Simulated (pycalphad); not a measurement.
Computed with pycalphad from the COST 507 light-alloy database (1999), at 1 atm. No gas phase is included, though pure Mg would boil below 1490 K. The data set is of 1999 and partly superseded. Not assessed as a whole: an extrapolation from subsystems, which can miss ternary compounds. Phase fractions are per mole of atoms.

Q: Give the equilibrium state of Mg-0.4932Cu-0.7935Al-0.5931Fe (wt.%) at 1490 K.

A: liquid, fraction 1.000, with 0.49 Cu, 0.79 Al, 0.58 Fe wt.%; bcc, fraction 0.000, with <0.01 Cu, 11.6 Al, 88.2 Fe wt.%.

Q: Give the equilibrium state of Mg-0.4932Cu-0.7935Al-0.5931Fe (wt.%) at 1010 K.

A: liquid, fraction 0.996, with 0.50 Cu, 0.64 Al, 0.01 Fe wt.%; ordered bcc (B2), fraction 0.004, with <0.01 Cu, 21.8 Al, 78.2 Fe wt.%.
